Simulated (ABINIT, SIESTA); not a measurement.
A SIESTA input for a self-consistent single point of Be3Fe (P1, 4 atoms in the cell) (DFT, GGA PBEsol, numerical atomic orbitals TZP, PseudoDojo PBEsol standard norm-conserving potentials (rewritten from UPF to PSML)):

```
# files in the folder: Be.psml Fe.psml (PseudoDojo PBEsol standard)
SystemName  Be3Fe
SystemLabel be3fe

NumberOfAtoms                4
NumberOfSpecies              2
%block ChemicalSpeciesLabel
  1 4 Be
  2 26 Fe
%endblock ChemicalSpeciesLabel
LatticeConstant              1.0 Ang
%block LatticeVectors
     3.174220000    0.000000000    0.000000000
     0.000000000    3.174220000    0.000000000
     0.000000000    0.000000000    3.174220000
%endblock LatticeVectors
AtomicCoordinatesFormat      ScaledCartesian
%block AtomicCoordinatesAndAtomicSpecies
     0.020130903    1.585503845    1.585170552  1
     1.563027193    0.020899064    1.596775500  1
     1.572464149    1.589474794   -0.020559423  1
     0.018597755   -0.021657703    0.012833371  2
%endblock AtomicCoordinatesAndAtomicSpecies

XC.functional                GGA
XC.authors                   PBEsol
PAO.BasisSize                TZP
PAO.EnergyShift              0.005 Ry
PAO.Polarization.NonPerturbative true
MeshCutoff                   350 Ry
%block kgrid.MonkhorstPack
    6   0   0  0.0
    0   6   0  0.0
    0   0   6  0.0
%endblock kgrid.MonkhorstPack
OccupationFunction           MP
OccupationMPOrder            0
ElectronicTemperature        2320.9 K
Spin                         polarized
%block DM.InitSpin
  1 +0.00
  2 +0.00
  3 +0.00
  4 +4.00
%endblock DM.InitSpin

MaxSCFIterations             150
SCF.Mixer.Method             Pulay
SCF.Mixer.Weight             0.1
SCF.Mixer.History            8
SCF.DM.Tolerance             1.0E-04
Diag.ParallelOverK           true
WriteForces                  true
Charge.Mulliken              end
```

Q: Translate this input to ABINIT.

A: This is the input that was run; spellings and numerical settings could be chosen otherwise.

```
# Be3Fe, JTH v2.0 PBE PAW
pp_dirpath "./"
pseudos "Be.GGA_PBE-JTH.xml, Fe.GGA_PBE-JTH.xml"
acell 5.9984064593 5.9984064593 5.9984064593
rprim
         1.0000000000    0.0000000000    0.0000000000
         0.0000000000    1.0000000000    0.0000000000
         0.0000000000    0.0000000000    1.0000000000
natom 4
ntypat 2
znucl 4 26
typat 1 1 1 2
xred
         0.0063420000    0.4994940000    0.4993890000
         0.4924130000    0.0065840000    0.5030450000
         0.4953860000    0.5007450000    0.9935230000
         0.0058590000    0.9931770000    0.0040430000
ecut 30
pawecutdg 60
pawxcdev 0
ixc -116133
nsppol 2
spinat
      0 0 0
      0 0 0
      0 0 0
      0 0 4
occopt 7
tsmear 0.00734986
nband 22
kptopt 1
ngkpt 6 6 6
nshiftk 1
shiftk 0 0 0
nstep 80
toldfe 1.0e-09
prtwf 0
prtden 0
prtvol 1
enunit 2
```

Basis, cutoffs, solver keys and any potentials are the target program's own. This input uses DFT, PBEsol, plane waves, PAW (JTH v2.0 PBE PAW, files made for PBE).

The starting cell comes from a database of computed structures (which also holds hypothetical and non-ambient phases and stackings), without a prior relaxation at this level. Its atoms were displaced at random from the sites of space group no. 221. For this run, on top of that: lattice scaled by 0.98.
